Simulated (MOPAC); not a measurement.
Input for MOPAC: AM1 on NaH+, 2S+1 = 2, a spin state set in the input, which need not be the lowest, a point of a bond scan (R = 2.633 Å). Charge +1.

```
AM1 1SCF PRECISE CHARGE=1 UHF MS=0.5 THREADS=1
HNa

H      0.00000000 1     0.00000000 1     0.00000000 1
Na     0.00000000 1     0.00000000 1     2.63267100 1
```

Output:

```
*******************************************************************************
 **                                                                           **
 **                              MOPAC v23.2.5                                **
 **                                                                           **
 *******************************************************************************
 ** MOPAC's Digital Object Identifier: https://doi.org/10.5281/zenodo.6511958 **
 **                                                                           **
 ** Please cite the open-source release paper for use of this MOPAC version:  **
 ** J. E. Moussa and J. J. P. Stewart (2026)                                  **
 ** MOPAC: An open-source semiempirical molecular orbital program             **
 ** J. Open Source Softw., 11(119), 8025, https://doi.org/10.21105/joss.08025 **
 *******************************************************************************

                              AM1 CALCULATION RESULTS

 *******************************************************************************
 *  AM1        - The AM1 Hamiltonian to be used
 *  UHF        - UNRESTRICTED HARTREE-FOCK CALCULATION
 *
 *
 *
 *                 CHARGE ON SYSTEM = +1
 *
 *
 *
 *  MS=        - IN MECI, MAGNETIC COMPONENT OF SPIN =  0.5
 *  PRECISE    - TIGHTER CRITERIA TO BE USED
 *  1SCF       - DO 1 SCF AND THEN STOP
 *  THREADS=1  - MULTI-THREADING NOT USED
 *  T=         - A TIME OF 172800.0 SECONDS REQUESTED
 *  DUMP=N     - RESTART FILE WRITTEN EVERY 7200.0 SECONDS REQUESTED
 *******************************************************************************
AM1 1SCF PRECISE CHARGE=1 UHF MS=0.5 THREADS=1
 HNa

   ATOM   CHEMICAL          X               Y               Z
  NUMBER   SYMBOL      (ANGSTROMS)     (ANGSTROMS)     (ANGSTROMS)

     1       H          0.00000000  *   0.00000000  *   0.00000000  *
     2      Na          0.00000000  *   0.00000000  *   2.63267100  *



          CARTESIAN COORDINATES

    NO.       ATOM           X           Y           Z

     1         H          0.0000      0.0000      0.0000
     2        Na          0.0000      0.0000      2.6327

  H: (AM1): M.J.S. DEWAR ET AL, J. AM. CHEM. SOC. 107 3902-3909 (1985)
 Na: (AM1): J. J. P. STEWART, J. MOL. MOD., 10, 155-164 (2004)

           Empirical Formula: H Na  =     2 atoms



      MOLECULAR POINT GROUP   :   C*v


          UHF CALCULATION, NO. OF ALPHA ELECTRONS =    1
                           NO. OF BETA  ELECTRONS =    0

 -------------------------------------------------------------------------------
 AM1 1SCF PRECISE CHARGE=1 UHF MS=0.5 THREADS=1
 HNa



     1SCF WAS SPECIFIED, SO BFGS WAS NOT USED
     SCF FIELD WAS ACHIEVED


                              AM1 CALCULATION
                                                       MOPAC v23.2.5 Linux




          FINAL HEAT OF FORMATION =        190.23702 KCAL/MOL =     795.95169 KJ/MOL


          COSMO AREA              =         94.70 SQUARE ANGSTROMS
          COSMO VOLUME            =         84.53 CUBIC ANGSTROMS

          IONIZATION POTENTIAL    =         16.360127 EV
          ALPHA SOMO LUMO (EV)    =        -16.360 -4.944
          NO. OF ALPHA ELECTRONS  =          1
          NO. OF BETA  ELECTRONS  =          0
          MOLECULAR WEIGHT        =         23.9977         POINT GROUP:  C*v

          MOLECULAR DIMENSIONS (Angstroms)

            Atom       Atom       Distance
           Na     2    H     1     2.63267
           Na     2    H     1     0.00000
            H     1   Na     2     0.00000


          SCF CALCULATIONS        =          1





   ATOM   CHEMICAL          X               Y               Z
  NUMBER   SYMBOL      (ANGSTROMS)     (ANGSTROMS)     (ANGSTROMS)

     1       H          0.00000000  *   0.00000000  *   0.00000000  *
     2      Na          0.00000000  *   0.00000000  *   2.63267100  *

                             CARTESIAN COORDINATES

   1    H        0.000000000     0.000000000     0.000000000
   2   Na        0.000000000     0.000000000     2.632671000


           Empirical Formula: H Na  =     2 atoms



      MOLECULAR POINT GROUP   :   C*v


          ALPHA EIGENVALUES
 -16.36013  -4.94397  -3.04797  -3.04797  -2.79531


           BETA EIGENVALUES
  -5.48063  -3.96513  -2.90508  -2.90508  -1.92004


              NET ATOMIC CHARGES AND DIPOLE CONTRIBUTIONS

  ATOM NO.   TYPE          CHARGE      No. of ELECS.   s-Pop       p-Pop
    1          H           0.057810        0.9422     0.94219
    2         Na           0.942190        0.0578     0.02917     0.02864
 DIPOLE           X         Y         Z       TOTAL
 POINT-CHG.     0.000     0.000    -0.200     0.200
 HYBRID         0.000    -0.000     0.274     0.274
 SUM            0.000    -0.000     0.074     0.074


          ATOMIC ORBITAL ELECTRON POPULATIONS

     Atom    s        px        py        pz
    1  H   0.94219
    2 Na   0.02917   0.00000   0.00000   0.02864


                    (SZ)    =    0.500000
                    (S**2)  =    0.750000


          ATOMIC ORBITAL SPIN POPULATIONS

    Atom   Total    s     px     py     pz
         Atomic
    1  H  0.9422  0.942
    2 Na  0.0578  0.029  0.000  0.000  0.029

 **********************
 *                    *
 * JOB ENDED NORMALLY *
 *                    *
 **********************




 == MOPAC DONE ==
```

The run finished.

Cost: very roughly 0.020 core-seconds.
